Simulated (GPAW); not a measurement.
A self-consistent single point of ScIr2 (P1, 6 atoms in the cell) with GPAW

Computed with LDA (Perdew-Wang 92), GPAW PAW datasets LDA (gpaw-data 1.0.1) (plane waves; GPAW 25.7.0).

The input file:

```python
from ase import Atoms
from ase.units import GPa
from gpaw import GPAW, PW, FermiDirac

atoms = Atoms(['Sc', 'Sc', 'Ir', 'Ir', 'Ir', 'Ir'],
              cell=[[0.000000, 3.686740, 3.686740],
                    [3.686740, 0.000000, 3.686740],
                    [3.686740, 3.686740, 0.000000]],
              scaled_positions=[[0.752501, 0.745387, 0.751993],
                                [0.503474, 0.500269, 0.503580],
                                [0.126885, 0.625085, 0.120026],
                                [0.114034, 0.133488, 0.122629],
                                [0.625927, 0.126355, 0.122927],
                                [0.127179, 0.119416, 0.628845]],
              pbc=True)

calc = GPAW(mode=PW(800),
            xc='LDA',
            kpts={'size': (4, 4, 4), 'gamma': True},
            occupations=FermiDirac(0.1),
            nbands=-12,
            convergence={'density': 1e-05, 'energy': 1e-05},
            symmetry={'symmorphic': False, 'tolerance': 0.0005},
            maxiter=120)

atoms.calc = calc

energy = atoms.get_potential_energy()
print('Energy (eV):', round(energy, 6))
forces = atoms.get_forces()
print('Forces (eV/Ang):')
print(forces.round(5))
stress = atoms.get_stress()
print('Stress (GPa, Voigt):', (stress / GPa).round(4))
```

Output, abridged:

```
Input parameters:
  convergence: {density: 1e-05,
                energy: 1e-05}
  kpts: {gamma: True,
         size: (4, 4, 4)}
  maxiter: 120
  mode: {ecut: 800.0,
         name: pw}
  nbands: -12
  occupations: {fixmagmom: False,
                name: fermi-dirac,
                width: 0.1}
  symmetry: {symmorphic: False,
             tolerance: 0.0005}

species:
  Sc:
    name: Scandium
    Z: 21.0
    valence: 11
    core: 10
    charge: 0.0
    file: Sc.LDA.gz

    # Using partial waves for Sc as LCAO basis

  Ir:
    name: Iridium
    Z: 77.0
    valence: 15
    core: 62
    charge: 0.0
    file: Ir.LDA.gz

    # Using partial waves for Ir as LCAO basis

Reference energy: -1978332.208271  # eV

Spin-paired calculation

Convergence criteria:
 Maximum [total energy] change in last 3 cyles: 1e-05 eV / valence electron
 Maximum integral of absolute [dens]ity change: 1e-05 electrons / valence electron
 Maximum integral of absolute [eigenst]ate change: 4e-08 eV^2 / valence electron
 Maximum number of scf [iter]ations: 120

Symmetries present (total): 1
Symmetries with fractional translations: 0
64 k-points: 4 x 4 x 4 Monkhorst-Pack grid + [1/8,1/8,1/8]
36 k-points in the irreducible part of the Brillouin zone
       k-points in crystal coordinates                weights
   0:     0.00000000    0.00000000    0.00000000          1/64
   1:     0.00000000    0.00000000    0.25000000          2/64
   2:     0.00000000    0.00000000    0.50000000          1/64
   [... 7 lines left out ...]
          ...
  35:     0.50000000    0.50000000    0.50000000          1/64

Wave functions: Plane wave expansion
  Cutoff energy: 800.000 eV
  Number of coefficients (min, max): 5065, 5168
  Pulay-stress correction: 0.000000 eV/Ang^3 (de/decut=0.000000)

Occupation numbers: Fermi-Dirac:
  width: 0.1000  # eV

Eigensolver

Densities:
  Coarse grid: 35*35*35 grid
  Fine grid: 70*70*70 grid
  Total Charge: 0.000000

Density mixing:
  Method: separate
  Backend: pulay
  Linear mixing parameter: 0.05
  old densities: 5
  Damping of long wavelength oscillations: 50

Hamiltonian:
  XC and Coulomb potentials evaluated on a 70*70*70 grid
  External potential:
    NoExternalPotential

Number of atoms: 6
Number of atomic orbitals: 74
Number of bands in calculation: 53
Number of valence electrons: 82
Bands to converge: occupied

Density initialized from atomic densities
  53 bands from LCAO basis set

Atomic positions and initial magnetic moments

Positions:
   0 Sc     5.520451    5.546678    5.522324    ( 0.0000,  0.0000,  0.0000)
   1 Sc     3.700930    3.712746    3.700539    ( 0.0000,  0.0000,  0.0000)
   2 Ir     2.747031    0.910297    2.772318    ( 0.0000,  0.0000,  0.0000)
   3 Ir     0.944237    0.872515    0.912549    ( 0.0000,  0.0000,  0.0000)
   4 Ir     0.919038    2.760830    2.773468    ( 0.0000,  0.0000,  0.0000)
   5 Ir     2.758644    2.787264    0.909132    ( 0.0000,  0.0000,  0.0000)

Unit cell:
           periodic     x           y           z      points  spacing
  1. axis:    yes    0.000000    3.686740    3.686740    35     0.1216
  2. axis:    yes    3.686740    0.000000    3.686740    35     0.1216
  3. axis:    yes    3.686740    3.686740    0.000000    35     0.1216

  Lengths:   5.213838   5.213838   5.213838
  Angles:   60.000000  60.000000  60.000000

Effective grid spacing dv^(1/3) = 0.1327

     iter     time        total  log10-change:
                         energy   eigst   dens
iter:   1 --:--:--   -58.766895
iter:   2 --:--:--   -58.912267   -0.34  -1.51
iter:   3 --:--:--   -58.980095   -0.86  -1.51
iter:   4 --:--:--   -58.531388   -0.88  -1.50
iter:   5 --:--:--   -58.362266   -1.79  -1.62
iter:   6 --:--:--   -58.384899   -1.34  -1.69
   [... 2 lines left out ...]
iter:   9 --:--:--   -58.301145   -2.10  -2.21
iter:  10 --:--:--   -58.436582   -2.00  -2.21
iter:  11 --:--:--   -58.257303   -1.89  -2.15
iter:  12 --:--:--   -58.235420   -2.44  -2.45
iter:  13 --:--:--   -58.235052   -3.24  -2.92
iter:  14 --:--:--   -58.234828c  -3.65  -3.02
iter:  15 --:--:--   -58.234743c  -3.82  -3.10
iter:  16 --:--:--   -58.234551c  -4.22  -3.29
iter:  17 --:--:--   -58.234473c  -4.91  -3.37
iter:  18 --:--:--   -58.234343c  -4.78  -3.42
iter:  19 --:--:--   -58.234373c  -4.55  -3.62
   [... 2 lines left out ...]
iter:  22 --:--:--   -58.234298c  -5.41  -3.72
iter:  23 --:--:--   -58.234283c  -5.67  -4.03
iter:  24 --:--:--   -58.234292c  -6.51  -4.15
iter:  25 --:--:--   -58.234316c  -6.73  -4.22
iter:  26 --:--:--   -58.234315c  -6.97  -4.38
iter:  27 --:--:--   -58.234312c  -7.40c -4.50
iter:  28 --:--:--   -58.234311c  -7.31  -4.56
iter:  29 --:--:--   -58.234311c  -7.18  -4.66
iter:  30 --:--:--   -58.234312c  -7.48c -4.86
iter:  31 --:--:--   -58.234309c  -7.68c -4.97
iter:  32 --:--:--   -58.234308c  -7.95c -5.13c

Converged after 32 iterations.

Dipole moment: (-29.946078, -30.132944, -29.852548) |e|*Ang

Energy contributions relative to reference atoms: (reference = -1978332.208271)

Kinetic:        +10.204148
Potential:      -11.888566
External:        +0.000000
XC:             -55.811935
Entropy (-ST):   -0.137072
Local:           -0.669420
SIC:             +0.000000
--------------------------
Free energy:    -58.302844
Extrapolated:   -58.234308

Showing only first 2 kpts
 Kpt  Band  Eigenvalues  Occupancy
  0    39     10.26778    1.98850
  0    40     10.46973    1.91651
  0    41     10.49191    1.89685
  0    42     10.49493    1.89386

  1    39     10.49881    1.88989
  1    40     10.53541    1.84500
  1    41     11.15383    0.04791
  1    42     11.28312    0.01338

Fermi level: 10.78309

No gap
No difference between direct/indirect transitions
Energy (eV): -58.234308

Forces in eV/Ang:
  0 Sc    0.08640   -0.05278    0.09735
  1 Sc   -0.09385   -0.10527   -0.06798
  2 Ir   -0.00436    0.19459   -0.12675
  3 Ir    0.23002    0.40223    0.14240
  4 Ir    0.22860   -0.13931   -0.39066
  5 Ir   -0.44678   -0.29932    0.34555

Stress tensor:
     0.061720    -0.000299    -0.000101
    -0.000299     0.060936    -0.001064
    -0.000101    -0.001064     0.061058
Stress (GPa, Voigt): [ 9.8886  9.7631  9.7826 -0.1705 -0.0161 -0.0479]
```

The run converged in 32 iterations. GPAW prints stress with tension positive.

The starting cell comes from a database of computed structures (which also holds hypothetical and non-ambient phases and stackings), without a prior relaxation at this level. Its atoms were displaced at random from the sites of space group no. 227. Spin-orbit coupling is off. Spin polarisation is off. With a pressure of about -10 GPa the cell is away from its equilibrium volume at this level.

Cost on one core of a shared machine: roughly 8 min.
